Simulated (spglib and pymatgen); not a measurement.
**CeCuSi2: one structure**

CeCuSi2: orthorhombic, a = 4.2050 Å, b = 16.4238 Å, c = 4.1152 Å, α = 90.00°, β = 90.00°, γ = 90.00°.

### Question
Give the spacings of the planes (0 -1 3) and (203) and the angle between them.

### Answer
d(0 -1 3) = 1.367 Å, d(203) = 1.149 Å, angle between normals 33.4°; both lie in the zone [-3 6 2].

### Question
Compute d for (-1 -1 3) and (3 1 -1) and their interplanar angle.

### Answer
d(-1 -1 3) = 1.300 Å, d(3 1 -1) = 1.323 Å, angle between normals 127.1°; both lie in the zone [-1 4 1].

### Question
Give the spacings of the planes (1 0 -1) and (313) and the angle between them.

### Answer
d(1 0 -1) = 2.941 Å, d(313) = 0.979 Å, angle between normals 91.2°; both lie in the zone [1 -6 1].

Coordinates from mp-1080057 of the Materials Project (computed, not measured). (spglib and pymatgen; tolerance 0.01 Å.)
